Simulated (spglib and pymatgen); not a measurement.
Space group Cmcm (No. 63); a = 4.071 Å, b = 14.170 Å, c = 8.704 Å, α = 90.00°, β = 90.00°, γ = 90.00°

| atom | site | symmetry | x | y | z |
|---|---|---|---|---|---|
| Ag | 4a | 2/m.. | 0.0000 | 0.0000 | 0.0000 |
| Bi | 4c | m2m | 0.0000 | 0.7090 | 0.2500 |
| S | 4c | m2m | 0.0000 | 0.0827 | 0.2500 |
| Cl | 8f | m.. | 0.0000 | 0.3407 | 0.0624 |

Question: List the spots of the zero-order Laue zone for the beam along [111].

Answer: one of each Friedel pair, out to 0.81 1/Å (kinematic intensities, thin crystal, no double diffraction; above 0.5 % of the strongest):

```tsv
hkl	g (1/Å)	d (Å)	I (%)
1 -1 0	0.256	3.912	9.8
0 2 -2	0.270	3.708	100
1 1 -2	0.344	2.910	5.5
1 -3 2	0.397	2.516	15
2 -2 0	0.511	1.956	3.1
0 4 -4	0.539	1.854	35
1 3 -4	0.562	1.778	58
1 -5 4	0.629	1.589	6.8
3 -3 0	0.767	1.304	67
3 -1 -2	0.775	1.290	3.1
2 -6 4	0.795	1.258	2.2
0 6 -6	0.809	1.236	4.9
1 5 -6	0.812	1.231	59
```

Coordinates from mp-556094 of the Materials Project (computed, not measured). Worked out with spglib and pymatgen to 0.01 Å.
